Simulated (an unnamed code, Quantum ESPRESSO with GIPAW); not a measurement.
# From a shielding tensor to span, skew and asymmetry: 13C in C2H4NO2

A GIPAW calculation (PBEsol, plane-wave PAW, Quantum ESPRESSO with GIPAW in a patched development version; no macroscopic shape term) gives this shielding tensor, in ppm and Cartesian axes, for one C site of C2H4NO2 (atom 7; 2 C neighbours; site symmetry m):

```
    210.16        0.00      -56.63
      0.00       25.34        0.00
    -54.96        0.00       36.62
```

The cell is the C2/m form of a database entry, atoms relaxed, static and at 0 K.

Shifts follow from reference lines fitted to measured solids with this functional and these files. 13C: δ = (162.2 − σ), zero at TMS, fitted to 6 measured values, from C, KHCO3, Li2CO3, MgCO3, Na2CO3 and SiC, with a scatter of 0.77 ppm r.m.s., on σ without the shape term. Kinds of site that fitted badly were split off after the misses were seen, so the scatter is that of the points kept.

**Task.** Find the isotropic shielding, the principal values, span and skew, and the reduced anisotropy and asymmetry, and turn them into shifts.

1. The isotropic value is a third of the trace: (210.16 + 25.34 + 36.62) / 3 = 90.7 ppm.

2. Line positions depend to first order on the symmetric part alone, (σ + σᵀ)/2. The antisymmetric part, at most 0.8 ppm here, drops out. Less the isotropic value, the symmetric part is

```
    119.45        0.00      -55.80
      0.00      -65.37        0.00
    -55.80        0.00      -54.09
```

3. For this traceless matrix D, let p = tr(D²)/6 = 4616 and q = det(D)/2 = 312907. With φ = arccos(q / p^(3/2)) / 3 = 1.24°, the eigenvalues are 2√p cos(φ + 120°·m): 135.8, -65.4 and -70.5. So σ11 = 20.2, σ22 = 25.3 and σ33 = 226.6 ppm.

4. Span Ω = σ33 − σ11 = 206.3 ppm. Skew κ = 3(σ_iso − σ22)/Ω = 0.95.

5. In the Haeberlen order, zz is the value farthest from σ_iso (226.6), yy the nearest (25.3). The reduced anisotropy is σ_zz − σ_iso = 135.8 ppm and η = (σ_yy − σ_xx)/(σ_zz − σ_iso) = 0.04.

6. On the shift scale δ = (162.2 − σ): δ_iso = 71.5 ppm, δ11 = 142.0, δ22 = 136.9, δ33 = -64.3 ppm. From the shielding alone, a static powder pattern of a rigid site has its edges at δ11 and δ33 and its peak at δ22; dipolar coupling to nearby protons would widen it unless decoupled. The line's scatter, 0.77 ppm, is the least error to expect on δ_iso.

Measured cost of this study's runs, whether or not they are used above (H4C2NO2, 18 atoms), on shared hosts:

| program | run | level | k-mesh | cutoff | hardware | wall time |
| --- | --- | --- | --- | --- | --- | --- |
| unnamed code | SCF and fields at the nuclei | PBEsol | 4×4×6 | 420 eV | 4 threads of Arm Neoverse V1 | 3.7 s |

Each time is that of one step. Some steps read the files of earlier runs, which need not all be listed here.

[Banner, clock, file and message-heading lines were taken out of the pw.x and gipaw.x logs.]

[Logs are printed without paths, hosts, clocks, repeated set-up lines and the standing remarks that a program may print on its own settings, such as how far it seeks lower states.]

[Hosts, paths, dates, database ids (printed as entryN), source tags and the programs' standing remarks are cut or masked in the printed files.]

[This study's Quantum ESPRESSO runs used a patched development version (8.0dev).]
